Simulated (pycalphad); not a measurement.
Computed with pycalphad from the COST 507 light-alloy database (1999), at 1 atm. The database dates from 1999; later assessments differ in places, in temperatures and in the compounds included. Amounts are mole fractions of atoms.

### Question
Give the equilibrium state of Al-15.1Sn (at.%) at 800 K.

### Answer
```
T = 800.00 K, P = 101325 Pa, N = 1 mol of atoms
G = -33938 J/mol, H = 16589 J/mol, S = 63.16 J/(mol K)  (SER reference)
chemical potentials (J/mol): Al -30183, Sn -55051
phase             fraction      x(Al)      x(Sn)
FCC_A1              0.7759     0.9985     0.0015
LIQUID              0.2241     0.3314     0.6686
```

### Question
Give the equilibrium state of Al-15.1Sn (at.%) at 425 K.

### Answer
fcc, fraction 0.848, with <0.01 Sn at.%; bct (Sn), fraction 0.152, with 99.66 Sn at.%.

FCC_A1 is fcc.
